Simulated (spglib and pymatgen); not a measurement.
**VP$_{4}$ in C2/c**

Space group C2/c (No. 15); a = 5.2415 Å, b = 10.9536 Å, c = 5.8450 Å, α = γ = 90.00°, β = 110.59°

```tsv
atom	site	symmetry	x	y	z
V	4e	2	0.0000	0.0633	0.7500
P	8f	1	0.2249	0.2764	0.3106
P	8f	1	0.2754	0.0891	0.1776
```

**Question.** Generate every atomic position in the conventional cell.

**Answer.** 20 atoms, in fractional coordinates:

```tsv
atom	x	y	z
V	0.0000	0.0633	0.7500
V	0.0000	0.9367	0.2500
V	0.5000	0.4367	0.2500
V	0.5000	0.5633	0.7500
P	0.2249	0.2764	0.3106
P	0.2249	0.7236	0.8106
P	0.2751	0.2236	0.6894
P	0.2751	0.7764	0.1894
P	0.7249	0.2236	0.8106
P	0.7249	0.7764	0.3106
P	0.7751	0.2764	0.1894
P	0.7751	0.7236	0.6894
P	0.2246	0.4109	0.8224
P	0.2246	0.5891	0.3224
P	0.2754	0.0891	0.1776
P	0.2754	0.9109	0.6776
P	0.7246	0.0891	0.3224
P	0.7246	0.9109	0.8224
P	0.7754	0.4109	0.6776
P	0.7754	0.5891	0.1776
```

Structure: Materials Project mp-8251, relaxed with DFT. Worked out with spglib and pymatgen to 0.01 Å.
